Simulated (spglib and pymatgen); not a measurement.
# GdBi: one structure

Space group Fm-3m (No. 225); a = 6.388 Å, b = 6.388 Å, c = 6.388 Å, α = 90.00°, β = 90.00°, γ = 90.00°

| atom | site | symmetry | x | y | z |
|---|---|---|---|---|---|
| Gd | 4a | m-3m | 0.0000 | 0.0000 | 0.0000 |
| Bi | 4b | m-3m | 0.5000 | 0.5000 | 0.5000 |

**Question.** List the spots of the zero-order Laue zone for the beam along [211].

**Answer.** one of each Friedel pair, out to 0.89 1/Å (kinematic intensities, thin crystal, no double diffraction; above 0.5 % of the strongest):

```
hkl      g (1/Å)  d (Å)  I (%)
-------  -------  -----  -----
0 2 -2     0.443  2.259    100
2 -2 -2    0.542  1.844     71
2 0 -4     0.700  1.428     44
2 -4 0     0.700  1.428     44
0 4 -4     0.886  1.129     26
```

Coordinates from mp-614481 of the Materials Project (computed, not measured). (spglib and pymatgen; tolerance 0.01 Å.)
